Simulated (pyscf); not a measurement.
One four-centre exchange on the singlet surface with elements of a group swapped. ωB97M-D3(BJ)/def2-TZVP, kcal/mol, from the separated reactants. PySCF, gas phase, ωB97X-D3(BJ)/def2-SVP geometries.

```tsv
step	barrier	reaction energy	imaginary mode (i cm⁻¹)
HCl + Cl–SnH(Cl)–Cl → Cl–Sn(Cl)(Cl)–Cl + H₂	[?]	[?]	1330
HF + F–SnH(F)–F → F–Sn(F)(F)–F + H₂	29.7	-0.4	1268
Cl–SnH(Cl)–Cl + HF → F–Sn(Cl)(Cl)–Cl + H₂	30.3	-5.0	1242
Cl–GeH(Cl)–Cl + HCl → Cl–Ge(Cl)(Cl)–Cl + H₂	47.0	-9.7	1220
Cl–SiH(Cl)–Cl + HCl → Cl–Si(Cl)(Cl)–Cl + H₂	43.5	-16.6	1032
```

Task: Complete the blanks.

Result: 
- HCl + Cl–SnH(Cl)–Cl → Cl–Sn(Cl)(Cl)–Cl + H₂, barrier: 34.7
- HCl + Cl–SnH(Cl)–Cl → Cl–Sn(Cl)(Cl)–Cl + H₂, reaction energy: -12.4

Row 1: On the reactant side the descent ends in a complex, 4.3 kcal/mol under the separated species and 35.5 kcal/mol under the saddle at ωB97X-D3(BJ)/def2-TZVP. Row 2: On the reactant side the descent ends in a bound adduct (not fully relaxed), 8.2 kcal/mol under the separated species and 36.6 kcal/mol under the saddle at ωB97X-D3(BJ)/def2-TZVP. Row 3: On the reactant side the descent ends in a complex (not fully relaxed), 5.1 kcal/mol under the separated species and 34.4 kcal/mol under the saddle at ωB97X-D3(BJ)/def2-TZVP. Each row is the saddle that its search found. Elements up to Kr have no core potential and no relativistic terms here. Elements past Kr carry the def2 core potentials, without spin-orbit coupling.
